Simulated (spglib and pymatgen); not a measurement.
Here is the system:

```yaml
crystal:
  lattice:
    - [7.40399, 0.00000, 0.00000]
    - [0.00000, 9.08859, 0.00000]
    - [0.00000, 0.00000, 6.38559]
  atoms:
    - { symbol: Y, position: [0.67249, 0.06397, 0.33060] }
    - { symbol: Y, position: [0.32751, 0.93603, 0.66940] }
    - { symbol: Y, position: [0.82751, 0.93603, 0.83060] }
    - { symbol: Y, position: [0.17249, 0.06397, 0.16940] }
    - { symbol: Y, position: [0.17249, 0.43603, 0.16940] }
    - { symbol: Y, position: [0.82751, 0.56397, 0.83060] }
    - { symbol: Y, position: [0.32751, 0.56397, 0.66940] }
    - { symbol: Y, position: [0.67249, 0.43603, 0.33060] }
    - { symbol: Y, position: [0.54312, 0.25000, 0.87087] }
    - { symbol: Y, position: [0.45688, 0.75000, 0.12913] }
    - { symbol: Y, position: [0.95688, 0.75000, 0.37087] }
    - { symbol: Y, position: [0.04312, 0.25000, 0.62913] }
    - { symbol: Os, position: [0.88339, 0.25000, 0.03463] }
    - { symbol: Os, position: [0.11661, 0.75000, 0.96537] }
    - { symbol: Os, position: [0.61661, 0.75000, 0.53463] }
    - { symbol: Os, position: [0.38339, 0.25000, 0.46537] }
```

### Question
Find the space group, the conventional cell and the occupied Wyckoff positions.

### Answer
Orthorhombic, point group mmm, Pearson symbol oP16; the primitive cell holds 16 atoms. Sites, in one of the equivalent choices of origin:

Space group Pnma (No. 62); a = 7.404 Å, b = 9.089 Å, c = 6.386 Å, α = β = γ = 90.00°

```
atom  site  symmetry       x       y       z
----  ----  --------  ------  ------  ------
Y       8d         1  0.1725  0.0640  0.1694
Y       4c       .m.  0.0431  0.2500  0.6291
Os      4c       .m.  0.3834  0.2500  0.4654
```

The structure is the DFT-relaxed one (GGA, GGA+U or r2SCAN) of Materials Project entry mp-1188757. Analysis: spglib and pymatgen, 0.01 Å.
